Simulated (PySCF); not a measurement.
Gas-phase reaction: (CH3)3SiH + SiH = SiH2 + (CH3)3Si

Method: PySCF energies (xtb for GFN2) plus ideal-gas RRHO corrections (1 bar). † marks an energy on the PBE0/def2-TZVP geometry and frequencies; other levels use their own. 6-31G* has spherical d functions here. Open shells (unrestricted): SiH (multiplicity 2, electronic degeneracy 4), (CH3)3Si (multiplicity 2); the rest are closed-shell singlets. GFN2 has no spin-polarisation term. Spin-orbit splitting is ignored; it lowers the true energy and changes the entropy of SiH. B3LYP is the form with VWN-RPA correlation. (CH3)3Si: computed as isolated molecules; such fragments, hydroxides, amides, oligomers or adducts are transient or little studied in the gas. The harmonic model lacks anharmonicity and excited electronic states, which grow with temperature; levels with a mode under 35 cm⁻¹ are left out. Internal rotation in (CH3)3SiH, (CH3)3Si is treated as a harmonic vibration of one conformer, which makes the entropy rough.

ΔH° and ΔS° at 298 K: B3LYP/6-31G* 73 kJ, 16 J/K; B3LYP/def2-TZVP† 70 kJ, 15 J/K; BLYP/def2-TZVP† 65 kJ, 15 J/K; GFN2-xTB 41 kJ, 13 J/K.

With the heat capacities included, give log10 K (1 bar) at 600, 1000, 1200, 1800, 2500 K from B3LYP/6-31G*, B3LYP/def2-TZVP†, BLYP/def2-TZVP†, GFN2-xTB.


```tsv
T (K)	B3LYP/6-31G*	B3LYP/def2-TZVP†	BLYP/def2-TZVP†	GFN2-xTB
600	-5.5	-5.3	-4.9	-3.0
1000	-3.0	-2.9	-2.6	-1.6
1200	-2.4	-2.3	-2.1	-1.2
1800	-1.4	-1.3	-1.2	-0.7
2500	-0.8	-0.8	-0.7	-0.4
```
